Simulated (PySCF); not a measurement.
Stepwise substitution at one centre (Ge Br-OCH3). All species are isolated molecules in the gas phase. One relaxed conformer stands for each flexible species; it need not be the lowest. Strings in code marks are SMILES.

These are PBE0-D3(BJ)/def2-TZVP // PBE0-D3(BJ)/def2-SVP (PySCF) values and carry that method's errors. All candidates: neutral, multiplicity 1. Delta-SCF ions had no search for a lower state. Excitations are Tamm–Dancoff values on a coarser integration grid. The basis has no diffuse functions, so Rydberg states are missing or too high.

The HOMO comes out as -8.06 eV and the S1 excitation (TDA) comes out as 6.89 eV. The vertical ionisation energy (Delta-SCF) is 9.73 eV.

Which member has these values?
A) `C[O][Ge]([Br])([Br])[O]C` (C–O–Ge–Br torsion -179°, Br–Ge–O–C torsion 63°)
B) `C[O][Ge]([Br])([Br])[Br]` (C–O–Ge–Br torsion 60°)
C) `C[O][Ge]([Br])([O]C)[O]C`
D) `C[O][Ge]([O]C)([O]C)[O]C`

D, `C[O][Ge]([O]C)([O]C)[O]C`. The others give `C[O][Ge]([Br])([Br])[Br]` (C–O–Ge–Br torsion 60°): -8.63 eV, 5.06 eV, 10.37 eV; `C[O][Ge]([Br])([Br])[O]C` (C–O–Ge–Br torsion -179°, Br–Ge–O–C torsion 63°): -8.49 eV, 5.61 eV, 10.20 eV; `C[O][Ge]([Br])([O]C)[O]C`: -8.37 eV, 6.34 eV, 10.06 eV
